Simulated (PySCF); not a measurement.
Gas-phase reaction: 2 SiN + 6 NH₃ ⇌ 2 Si(NH₂)₄ + H₂

Method: PySCF energies (xtb for GFN2) plus ideal-gas RRHO corrections (1 bar). † marks an energy on the PBE0/def2-TZVP geometry and frequencies; other levels use their own. Open shells (unrestricted): SiN (multiplicity 2); the rest are closed-shell singlets. GFN2 has no spin-polarisation term. B3LYP is the form with VWN-RPA correlation. Si(NH₂)₄: computed as isolated molecules; such fragments, hydroxides, amides, oligomers or adducts are transient or little studied in the gas.

```
level               ΔH°(298 K), kJ
------------------  --------------
B3LYP/def2-TZVP†        (withheld)
GFN2-xTB                (withheld)
M06-2X/def2-TZVP†            -1523
PBE0/def2-SVP†               -1448
r2SCAN/def2-TZVP†       (withheld)
LDA/def2-TZVP†               -1601
ωB97M-V/def2-TZVP†           -1481
ωB97X-V/def2-TZVP†      (withheld)
```

Task: What belongs in the gaps?

Result: 
- B3LYP/def2-TZVP†, ΔH°(298 K), kJ: -1352
- GFN2-xTB, ΔH°(298 K), kJ: -1166
- r2SCAN/def2-TZVP†, ΔH°(298 K), kJ: -1459
- ωB97X-V/def2-TZVP†, ΔH°(298 K), kJ: -1512
